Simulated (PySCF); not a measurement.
Gas-phase reaction: 2 SH + C3H6 (cyclic) ⇌ 2 H2S + C3H4 (allene)

Computed with PySCF and rigid-rotor harmonic-oscillator thermochemistry at 1 bar. 'Table' is the NASA 1993 thermochemical table (part measured, part estimated). † marks an energy on the PBE0/def2-TZVP geometry and frequencies; other levels use their own. 6-31G* has spherical d functions here. Open shells (unrestricted): SH (multiplicity 2); the rest are closed-shell singlets. Spin-orbit splitting is ignored; it lowers the true energy and changes the entropy of SH. The table's entry may be an old estimate for SH (not checked at source).

HF/6-31G* gives ΔH°(298 K) = -38.5 kJ.

Task: What does ωB97M-V/def2-TZVP† give, and where does the table lie?

Result: ωB97M-V/def2-TZVP†: -191.6 kJ. Table: -182.1 kJ.
